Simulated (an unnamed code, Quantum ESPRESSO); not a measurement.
# Screening and band shifts of Hf2NO2 MXene, 1 layer, part 6 of 6

How does Hf2NO2 MXene, 1 layer respond to a gate-like field without added charge?

Quantum ESPRESSO 7.5; plane-wave DFT, RPBE, GBRV ultrasoft pseudopotentials made under PBE; geometry and cross-check by the unnamed code with PAW datasets.

So far. Step 14 (Density by pp.x): The density integrates to 41.000 electrons, as the 41 of the input ask. Step 19 (The same in the unnamed code: field 0.1 V/Å): At 0.1 V/Å the unnamed code's dipole is 0.0280 e Å against 0.0280 from pw.x, under another functional.

## Step 22: Self-consistent run, with mixing_mode = local-TF, mixing_beta = 0.7, electron_maxstep = 100 and nosym = True

How much does a setting matter? One run is repeated with a change.

Level of this step: plane-wave DFT, RPBE, GBRV ultrasoft pseudopotentials made under PBE (Quantum ESPRESSO 7.5). input_dft overrides the functional of the files.

The input, f1.w0.in:

```
&control
  prefix = 'f1.w0'
  outdir = './out'
  pseudo_dir = './pseudo'
  calculation = 'scf'
  tprnfor = .true.
  tefield = .true.
  dipfield = .true.
/
&system
  ibrav = 0
  nat = 5
  ntyp = 3
  ecutwfc = 40
  ecutrho = 200
  input_dft = 'rpbe'
  occupations = 'smearing'
  smearing = 'fd'
  degauss = 0.004
  edir = 3
  emaxpos = 0.97
  eopreg = 0.04
  eamp = 0.00194469
  nosym = .true.
/
&electrons
  conv_thr = 1e-09
  mixing_beta = 0.7
  electron_maxstep = 100
  mixing_mode = 'local-TF'
/
ATOMIC_SPECIES
  O   15.9990  o_pbe_v1.2.uspp.F.UPF
  Hf  178.4900  hf_pbe_v1.uspp.F.UPF
  N   14.0070  n_pbe_v1.2.uspp.F.UPF
CELL_PARAMETERS angstrom
  3.22963419646884 0.00000000000000 0.00000000000000
  -1.61481709823442 2.79694525907296 -0.00000000000000
  0.00000000000000 0.00000000000000 22.02460264140000
ATOMIC_POSITIONS crystal
  O   0.333333333333 0.666666666667 0.394572722355
  Hf  0.666666666667 0.333333333333 0.439247780641
  N   0.000000000000 -0.000000000000 0.500000000532
  Hf  0.333333333333 0.666666666667 0.560752203541
  O   0.666666666667 0.333333333333 0.605427292930
K_POINTS automatic
  12 12 1 0 0 0
```

Launch:

```bash
OMP_NUM_THREADS=1 mpirun -n 4 pw.x -nk 4 -in f1.w0.in > f1.w0.out
```

Output:

```text
[banner, memory and clock lines left out]
Program PWSCF v.7.5 starts
[citation notice left out]

[...]
bravais-lattice index     =            0
     lattice parameter (alat)  =       6.1031  a.u.
     unit-cell volume          =    1342.5856 (a.u.)^3
     number of atoms/cell      =            5
     number of atomic types    =            3
     number of electrons       =        41.00
     number of Kohn-Sham states=           25
     kinetic-energy cutoff     =      40.0000  Ry
     charge density cutoff     =     200.0000  Ry
     scf convergence threshold =      1.0E-09
     mixing beta               =       0.7000
     number of iterations used =            8  local-TF  mixing
     Exchange-correlation= RPBE
                           (   1   4  44   4   0   0   0)

[...]
PseudoPot. # 1 for O  read from file:
     ./pseudo/o_pbe_v1.2.uspp.F.UPF
     Pseudo is Ultrasoft + core correction, Zval =  6.0
     Generated by new atomic code, or converted to UPF format
     Using radial grid of  737 points,  5 beta functions with:
                l(1) =   0
                l(2) =   0
                l(3) =   1
                l(4) =   1
                l(5) =   2
     Q(r) pseudized with  8 coefficients,  rinner =    0.900   0.900   0.900
                                                       0.900   0.900

     PseudoPot. # 2 for Hf read from file:
     ./pseudo/hf_pbe_v1.uspp.F.UPF
     Pseudo is Ultrasoft + core correction, Zval = 12.0
     Generated by new atomic code, or converted to UPF format
     Using radial grid of  921 points,  8 beta functions with:
                l(1) =   0
                l(2) =   0
                l(3) =   0
                l(4) =   1
                l(5) =   1
                l(6) =   2
                l(7) =   2
                l(8) =   3
     Q(r) pseudized with  6 coefficients,  rinner =    1.200   1.200   1.200
                                                       1.200   1.200   1.200
                                                       1.200

     PseudoPot. # 3 for N  read from file:
     ./pseudo/n_pbe_v1.2.uspp.F.UPF
     Pseudo is Ultrasoft + core correction, Zval =  5.0
     Generated by new atomic code, or converted to UPF format
     Using radial grid of  729 points,  4 beta functions with:
                l(1) =   0
                l(2) =   0
                l(3) =   1
                l(4) =   1
     Q(r) pseudized with  8 coefficients,  rinner =    0.900   0.900   0.900

     atomic species   valence    mass     pseudopotential
     O                 6.00    15.99900     O ( 1.00)
     Hf               12.00   178.49000     Hf( 1.00)
     N                 5.00    14.00700     N ( 1.00)

     No symmetry found

[...]
number of k points=    74  Fermi-Dirac smearing, width (Ry)=  0.0040
[...]
Dense  grid:    64081 G-vectors     FFT dimensions: (  27,  27, 192)

     Smooth grid:    46019 G-vectors     FFT dimensions: (  25,  25, 180)

     Check: negative core charge=   -0.000017

     Initial potential from superposition of free atoms

     starting charge      37.0000, renormalised to      41.0000

     negative rho (up, down):  2.355E-01 0.000E+00

     Adding external electric field

     Computed dipole along edir(3) :
        Dipole               -0.0000 Ry au,         -0.0000 Debye
        Dipole field         -0.0000 Ry au,

        E field amplitude [Ha a.u.]:  1.9447E-03
        Potential amp.        0.1554 Ry
        Total length         39.9556 bohr

     Starting wfcs are   38 randomized atomic wfcs

     Self-consistent Calculation

     iteration #  1     ecut=    40.00 Ry     beta= 0.70
     Davidson diagonalization with overlap
     ethr =  1.00E-02,  avg # of iterations =  2.2

     negative rho (up, down):  2.036E-01 0.000E+00

     Adding external electric field

     Computed dipole along edir(3) :
        Dipole                0.0004 Ry au,          0.0011 Debye
        Dipole field          0.0000 Ry au,

        E field amplitude [Ha a.u.]:  1.9447E-03
        Potential amp.        0.1551 Ry
        Total length         39.9556 bohr

     total energy              =    -403.68951481 Ry
     estimated scf accuracy    <       3.05753514 Ry

     iteration #  2     ecut=    40.00 Ry     beta= 0.70
[...]
negative rho (up, down):  2.126E-01 0.000E+00

[...]
Dipole                0.0019 Ry au,          0.0048 Debye
[...]
E field amplitude [Ha a.u.]:  1.9447E-03
[...]
total energy              =    -403.46787708 Ry
     estimated scf accuracy    <       0.79474778 Ry

     iteration #  3     ecut=    40.00 Ry     beta= 0.70
[...]
negative rho (up, down):  2.369E-01 0.000E+00

[...]
Dipole                0.0033 Ry au,          0.0083 Debye
[...]
E field amplitude [Ha a.u.]:  1.9447E-03
[...]
total energy              =    -403.55066361 Ry
     estimated scf accuracy    <       0.06125415 Ry

     iteration #  4     ecut=    40.00 Ry     beta= 0.70
[...]
negative rho (up, down):  2.420E-01 0.000E+00

[...]
Dipole                0.0061 Ry au,          0.0156 Debye
[...]
E field amplitude [Ha a.u.]:  1.9447E-03
[...]
total energy              =    -403.56317554 Ry
     estimated scf accuracy    <       0.00285571 Ry

     iteration #  5     ecut=    40.00 Ry     beta= 0.70
[...]
c_bands:  1 eigenvalues not converged
[...]
negative rho (up, down):  2.414E-01 0.000E+00

[...]
Dipole                0.0122 Ry au,          0.0310 Debye
[...]
E field amplitude [Ha a.u.]:  1.9447E-03
[...]
total energy              =    -403.56381424 Ry
     estimated scf accuracy    <       0.00129863 Ry

     iteration #  6     ecut=    40.00 Ry     beta= 0.70
[...]
negative rho (up, down):  2.375E-01 0.000E+00

[...]
Dipole                0.0202 Ry au,          0.0513 Debye
[...]
E field amplitude [Ha a.u.]:  1.9447E-03
[...]
total energy              =    -403.56375217 Ry
     estimated scf accuracy    <       0.00075607 Ry

[...]
iteration # 15     ecut=    40.00 Ry     beta= 0.70
[...]
negative rho (up, down):  2.254E-01 0.000E+00

[...]
Dipole                0.0531 Ry au,          0.1349 Debye
[...]
E field amplitude [Ha a.u.]:  1.9447E-03
[...]
total energy              =    -403.56346134 Ry
     estimated scf accuracy    <       0.00000002 Ry

     iteration # 16     ecut=    40.00 Ry     beta= 0.70
[...]
negative rho (up, down):  2.254E-01 0.000E+00

[...]
Dipole                0.0530 Ry au,          0.1346 Debye
[...]
E field amplitude [Ha a.u.]:  1.9447E-03
[...]
total energy              =    -403.56346134 Ry
     estimated scf accuracy    <          5.5E-09 Ry

     iteration # 17     ecut=    40.00 Ry     beta= 0.70
[...]
negative rho (up, down):  2.254E-01 0.000E+00

[...]
Dipole                0.0529 Ry au,          0.1345 Debye
[...]
E field amplitude [Ha a.u.]:  1.9447E-03
[...]
total energy              =    -403.56346134 Ry
     estimated scf accuracy    <          1.1E-09 Ry

     iteration # 18     ecut=    40.00 Ry     beta= 0.70
[...]
negative rho (up, down):  2.254E-01 0.000E+00

[...]
Dipole                0.0529 Ry au,          0.1345 Debye
[...]
E field amplitude [Ha a.u.]:  1.9447E-03
[...]
End of self-consistent calculation

          k = 0.0000 0.0000 0.0000 (  5735 PWs)   bands (ev):

   -61.7686 -61.7449 -30.7586 -30.3792 -30.2077 -30.2077 -30.1726 -30.1726
   -18.3673 -18.1413 -14.3693  -6.0568  -5.0220  -5.0220  -4.2148  -4.2148
    -4.1466  -2.3031  -1.8674  -1.8674   2.2555   2.2556   2.2991   3.8282
     4.4000

          k = 0.0000 0.0962 0.0000 (  5715 PWs)   bands (ev):

   -61.7659 -61.7428 -30.7426 -30.3912 -30.2440 -30.2229 -30.2203 -30.1796
   -18.2998 -18.1048 -14.3907  -6.0141  -5.0159  -4.9495  -4.3362  -4.1716
    -4.0273  -2.3145  -2.1335  -2.0198   2.0618   2.4800   2.4933   3.9421
     4.3013

[...]
the Fermi energy is     1.6091 ev

!    total energy              =    -403.56346135 Ry
     estimated scf accuracy    <          3.8E-11 Ry
     smearing contrib. (-TS)   =      -0.00158837 Ry
     internal energy E=F+TS    =    -403.56187297 Ry

     The total energy is F=E-TS. E is the sum of the following terms:
     one-electron contribution =   -2497.17891684 Ry
     hartree contribution      =    1251.27199346 Ry
     xc contribution           =    -172.02120352 Ry
     ewald contribution        =    1014.36643352 Ry
     electric field correction =      -0.00017959 Ry

     convergence has been achieved in  18 iterations

     negative rho (up, down):  2.254E-01 0.000E+00

     Forces acting on atoms (cartesian axes, Ry/au):

     atom    1 type  1   force =     0.00000002    0.00000002   -0.00618952
     atom    2 type  2   force =    -0.00000002   -0.00000002    0.00091554
     atom    3 type  3   force =     0.00000001   -0.00000000   -0.00043676
     atom    4 type  2   force =    -0.00000002   -0.00000000    0.00287697
     atom    5 type  1   force =     0.00000002    0.00000001    0.00283376

     Total force =     0.007460     Total SCF correction =     0.000020

[...]
```

Beside the run it was changed from:

```
                     quantity   this run  unchanged run  difference
dipole along the normal (e·Å)    0.02800        0.02804     -4.2e-5
             free energy (eV)  -5490.761      -5490.761     -1.4e-7
               SCF iterations         18              9
```

The free energy moves by -2.7e-05 meV an atom.

This run starts from superposed atoms, the unchanged one from a saved density, so their iteration counts don't compare.

The physical values in this table move by up to 0.15 %.

## Step 23: Self-consistent run, with no degauss

One more run, with a changed input.

The input, f1.bad.in:

```
&control
  prefix = 'f1.bad'
  outdir = './out'
  pseudo_dir = './pseudo'
  calculation = 'scf'
  tprnfor = .true.
  tefield = .true.
  dipfield = .true.
/
&system
  ibrav = 0
  nat = 5
  ntyp = 3
  ecutwfc = 40
  ecutrho = 200
  input_dft = 'rpbe'
  occupations = 'smearing'
  smearing = 'fd'
  edir = 3
  emaxpos = 0.97
  eopreg = 0.04
  eamp = 0.00194469
/
&electrons
  conv_thr = 1e-09
  mixing_beta = 0.4
  electron_maxstep = 100
  mixing_mode = 'plain'
/
ATOMIC_SPECIES
  O   15.9990  o_pbe_v1.2.uspp.F.UPF
  Hf  178.4900  hf_pbe_v1.uspp.F.UPF
  N   14.0070  n_pbe_v1.2.uspp.F.UPF
CELL_PARAMETERS angstrom
  3.22963419646884 0.00000000000000 0.00000000000000
  -1.61481709823442 2.79694525907296 -0.00000000000000
  0.00000000000000 0.00000000000000 22.02460264140000
ATOMIC_POSITIONS crystal
  O   0.333333333333 0.666666666667 0.394572722355
  Hf  0.666666666667 0.333333333333 0.439247780641
  N   0.000000000000 -0.000000000000 0.500000000532
  Hf  0.333333333333 0.666666666667 0.560752203541
  O   0.666666666667 0.333333333333 0.605427292930
K_POINTS automatic
  12 12 1 0 0 0
```

Launch:

```bash
OMP_NUM_THREADS=1 mpirun -n 4 pw.x -nk 4 -in f1.bad.in > f1.bad.out
```

Output:

```text
[banner, memory and clock lines left out]
Program PWSCF v.7.5 starts

          URL

     Presently no symmetry can be used with electric field

 %%%%%%%%%%%%%%%%%%%%%%%%%%%%%%%%%%%%%%%%%%%%%%%%%%%%%%%%%%%%%%%%%%%%%%%%%%%%%%
     Error in routine  set_occupations (1):
      smearing requires a value for gaussian broadening (degauss)
 %%%%%%%%%%%%%%%%%%%%%%%%%%%%%%%%%%%%%%%%%%%%%%%%%%%%%%%%%%%%%%%%%%%%%%%%%%%%%%

     stopping ...
[the rest left out]
```

The run ended with an error.

The program's message: “Error in routine  set_occupations (1): smearing requires a value for gaussian broadening (degauss)”

The change that led to it: system.degauss left out.

The message: “set_occupations (1): smearing requires a value for gaussian broadening (degauss)”. Smearing needs a width: set degauss, in Ry.

## Step 24: The arithmetic

α = Δp/E = (0.02804 − (-0.00002)) e Å / 0.1 V/Å = 0.2806 e Å²/V; times e/(4πε₀) = 14.40 V Å this is 4.041 Å³. With A = 9.033 Å², 4πα/A = 5.622 Å.

## Step 25: What came out

```
polarisability along the normal, a cell : 4.04 Å³
sheet polarisability 4πα/A              : 5.62 Å
dipole without a field                  : 0 e·Å
```

**Reading.** The sheet answers a field with a polarisability of 4.04 Å³ a cell, or 4πα/A = 5.62 Å (RPBE, GBRV ultrasoft (made under PBE)). In pw.x the dipole follows the field linearly over the range tried. A perfect conductor 5.62 Å thick would screen alike; the outer atoms lie 4.64 Å apart. At 0.1 V/Å the sheet takes 0.562 eV off the potential drop. Quantum ESPRESSO and the unnamed code give 4.041 and 4.030 Å³ for the polarisability (pw.x from 0 and 0.1 V/Å, the unnamed code from ±0.1 V/Å, under PBE), which agree. The ions stay at their zero-field places, so this is the electrons' response alone. Without a field the sheet has no gap. Spin-orbit coupling is left out; depending on the atoms that carry the levels of interest, it can split and shift them by tenths of an eV to an eV or more. The runs have no spin polarisation although the electron count is odd.

[Logs are printed without paths, hosts, clocks, repeated set-up lines and the standing remarks that a program may print on its own settings, such as how far it seeks lower states.]

[Hosts, paths, dates, database ids (printed as entryN), source tags and the programs' standing remarks are cut or masked in the printed files.]

[Maps of the electrostatic potential energy from the unnamed code leave out the sawtooth potential of an applied field or a dipole correction, so their vacuum need not be flat; planar profiles and work functions include it.]
